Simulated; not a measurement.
Reaction: C4H6 (SMILES C=C=CC) → C4H6 (SMILES C1=CCC1)
Each species at its own B3LYP-D3(BJ)/def2-TZVP minimum.

Total energies in hartree. Open shells are spin-unrestricted; no spin-orbit coupling. Correlated methods leave the cores frozen. No relativity.

| species | HF/cc-pVTZ | CCSD(T)/cc-pVTZ | HF/cc-pVQZ | CCSD(T)/cc-pVQZ | CCSD(T)/cc-pVDZ | CCSDT(Q)/cc-pVDZ |
|---|---|---|---|---|---|---|
| 1: C4H6 (buta-1,2-diene, SMILES C=C=CC) | -154.95666 | -155.67540 | -154.96658 | -155.72034 | -155.51482 | -155.51723 |
| 2: C4H6 (cyclobutene, SMILES C1=CCC1) | -154.95335 | -155.67740 | -154.96310 | -155.72261 | -155.51883 | -155.52099 |

Task: Work out the isomerisation energy (electronic) in kcal/mol: take Hartree-Fock from cc-pVQZ, extrapolate the CCSD(T) correlation energy as X^-3 (X = 3, 4), and add CCSDT(Q) - CCSD(T) in cc-pVDZ. 1 hartree = 627.51 kcal/mol.

Result: 
Species 1: correlation (64·(-0.75376) - 27·(-0.71874))/37 = -0.77932; step -0.00241; E1 = -154.96658 + (-0.77932) + (-0.00241) = -155.74831
Species 2: correlation (64·(-0.75951) - 27·(-0.72405))/37 = -0.78539; step -0.00216; E2 = -154.96310 + (-0.78539) + (-0.00216) = -155.75065
-1·E1 +1·E2 = -0.00234 hartree = -1.5 kcal/mol.
